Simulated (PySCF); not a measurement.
Gas-phase reaction: AlCl₃.H₂O + AlO → 2 Al + 3 Cl + 2 OH

Method: PySCF energies plus ideal-gas RRHO corrections (1 bar). † marks an energy on the PBE0/def2-TZVP geometry and frequencies; other levels use their own. 6-31G* has spherical d functions here. Open shells (unrestricted): AlO (multiplicity 2), Al (multiplicity 2, electronic degeneracy 6), Cl (multiplicity 2, electronic degeneracy 6), OH (multiplicity 2, electronic degeneracy 4); the rest are closed-shell singlets. Spin-orbit splitting is ignored; it lowers the true energy and changes the entropy of Al, Cl, OH. B3LYP is the form with VWN-RPA correlation. Adducts (AlCl₃.H₂O) have no counterpoise correction, and HF, PBE, BLYP, B3LYP and PBE0 lack dispersion. AlCl₃.H₂O: computed as isolated molecules; such fragments, hydroxides, amides, oligomers or adducts are transient or little studied in the gas. The harmonic model lacks anharmonicity and excited electronic states, which grow with temperature; levels with a mode under 35 cm⁻¹ are left out. Soft modes under 120 cm⁻¹ make the harmonic entropy rough for AlCl₃.H₂O.

ΔH° and ΔS° at 298 K: B3LYP/6-31G* 1849 kJ, 608 J/K; B3LYP/def2-TZVP† 1876 kJ, 607 J/K; BLYP/def2-TZVP† 1878 kJ, 607 J/K; PBE/def2-SVP 2011 kJ, 609 J/K; PBE/def2-TZVP† 1977 kJ, 607 J/K; PBE0/def2-QZVP† 1923 kJ, 607 J/K.

### Question
With the heat capacities included, give log10 K (1 bar) at 500, 600, 800, 1000, 1800 K from B3LYP/6-31G*, B3LYP/def2-TZVP†, BLYP/def2-TZVP†, PBE/def2-SVP, PBE/def2-TZVP†, PBE0/def2-QZVP†.

### Answer
| T (K) | B3LYP/6-31G* | B3LYP/def2-TZVP† | BLYP/def2-TZVP† | PBE/def2-SVP | PBE/def2-TZVP† | PBE0/def2-QZVP† |
|---|---|---|---|---|---|---|
| 500 | -161.3 | -164.2 | -164.4 | -178.2 | -174.7 | -169.1 |
| 600 | -129.1 | -131.5 | -131.7 | -143.1 | -140.3 | -135.6 |
| 800 | -88.8 | -90.6 | -90.8 | -99.3 | -97.2 | -93.7 |
| 1000 | -64.6 | -66.1 | -66.2 | -73.1 | -71.4 | -68.6 |
| 1800 | -21.8 | -22.7 | -22.7 | -26.5 | -25.6 | -24.0 |
